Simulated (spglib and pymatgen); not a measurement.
HfAlPt in P-62m

Space group P-62m (No. 189); a = 6.7378 Å, b = 6.7378 Å, c = 3.9644 Å, α = 90.00°, β = 90.00°, γ = 120.00°

| atom | site | symmetry | x | y | z |
|---|---|---|---|---|---|
| Hf | 3f | m2m | 0.0000 | 0.4164 | 0.0000 |
| Al | 3g | m2m | 0.2482 | 0.2482 | 0.5000 |
| Pt | 2d | -6.. | 0.3333 | 0.6667 | 0.5000 |
| Pt | 1a | -62m | 0.0000 | 0.0000 | 0.0000 |

Question: How many optical modes are there at Γ, of which symmetry, and which show in IR and Raman spectra?

Answer: Point group -6m2, 9 atoms in the primitive cell, 27 modes. Γ = 2A1' + 2A2' + 7E' + A1'' + 4A2'' + 2E''. Acoustic: E' + A2''. IR active: 6E' + 3A2''. Raman active: 2A1' + 6E' + 2E''. Silent: 2A2' + A1''. (Labels as in phonopy's character tables, standard setting.)

Question: Which tensor components does the point group allow?

Answer: 
| Quantity | Value |
|---|---|
| Point group | -6m2 |
| Centre of inversion | no |
| Chiral (Sohncke) group | no |
| Spontaneous polarisation | forbidden |
| Dielectric tensor | 2 independent; non-zero ε11, ε22, ε33 |
| Piezoelectric tensor | 1 independent; non-zero d11, d12, d26 |
| Elastic tensor | 5 independent; non-zero C11, C12, C13, C22, C23, C33, C44, C55, C66 |

(Cartesian frame: a along x, b in the xy plane; Voigt indices.)

The structure is the DFT-relaxed one (GGA, GGA+U or r2SCAN) of Materials Project entry mp-1181237. Worked out with spglib and pymatgen to 0.01 Å.
